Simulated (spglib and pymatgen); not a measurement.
Er$_{2}$NiAs$_{2}$ structure problem

Space group P6₃mc (No. 186); a = b = 4.103 Å, c = 14.031 Å, α = β = 90.00°, γ = 120.00°

```tsv
atom	site	symmetry	x	y	z
Er	2b	3m.	0.3333	0.6667	0.1179
Er	2b	3m.	0.6667	0.3333	0.3523
Ni	2a	3m.	0.0000	0.0000	0.4984
As	2b	3m.	0.3333	0.6667	0.4826
As	2a	3m.	0.0000	0.0000	0.2330
```

List the strongest reflections for Fe Kα radiation (λ = 1.93735 Å).

Simulated powder pattern, Fe Kα, λ = 1.93735 Å (kinematic, ideal powder, no thermal factors, no anomalous dispersion; the 30 strongest lines at most, above 1 %, up to 2θ = 90°):

```json
[
 {"2θ (°)": "15.87", "I/Imax (%)": "2.2", "hkl": "(0002)"},
 {"2θ (°)": "31.64", "I/Imax (%)": "3.8", "hkl": "(1 0 -1 0)"},
 {"2θ (°)": "32.06", "I/Imax (%)": "3.9", "hkl": "(0004)"},
 {"2θ (°)": "32.67", "I/Imax (%)": "30", "hkl": "(1 0 -1 1)"},
 {"2θ (°)": "35.59", "I/Imax (%)": "2.2", "hkl": "(1 0 -1 2)"},
 {"2θ (°)": "40.04", "I/Imax (%)": "100", "hkl": "(1 0 -1 3)"},
 {"2θ (°)": "45.67", "I/Imax (%)": "55", "hkl": "(1 0 -1 4)"},
 {"2θ (°)": "48.94", "I/Imax (%)": "2.6", "hkl": "(0006)"},
 {"2θ (°)": "52.19", "I/Imax (%)": "25", "hkl": "(1 0 -1 5)"},
 {"2θ (°)": "56.35", "I/Imax (%)": "66", "hkl": "(1 1 -2 0)"},
 {"2θ (°)": "59.46", "I/Imax (%)": "4.8", "hkl": "(1 0 -1 6)"},
 {"2θ (°)": "66.32", "I/Imax (%)": "3.9", "hkl": "(1 1 -2 4)"},
 {"2θ (°)": "66.68", "I/Imax (%)": "4.5", "hkl": "(2 0 -2 1)"},
 {"2θ (°)": "67.05", "I/Imax (%)": "12", "hkl": "(0008)"},
 {"2θ (°)": "67.40", "I/Imax (%)": "10", "hkl": "(1 0 -1 7)"},
 {"2θ (°)": "71.36", "I/Imax (%)": "20", "hkl": "(2 0 -2 3)"},
 {"2θ (°)": "75.35", "I/Imax (%)": "13", "hkl": "(2 0 -2 4)"},
 {"2θ (°)": "76.04", "I/Imax (%)": "1.1", "hkl": "(1 0 -1 8)"},
 {"2θ (°)": "77.82", "I/Imax (%)": "4.3", "hkl": "(1 1 -2 6)"},
 {"2θ (°)": "80.38", "I/Imax (%)": "7.7", "hkl": "(2 0 -2 5)"},
 {"2θ (°)": "86.43", "I/Imax (%)": "1.9", "hkl": "(2 0 -2 6)"}
]
```

Structure: Materials Project mp-1206480, relaxed with DFT. Worked out with spglib and pymatgen to 0.01 Å.
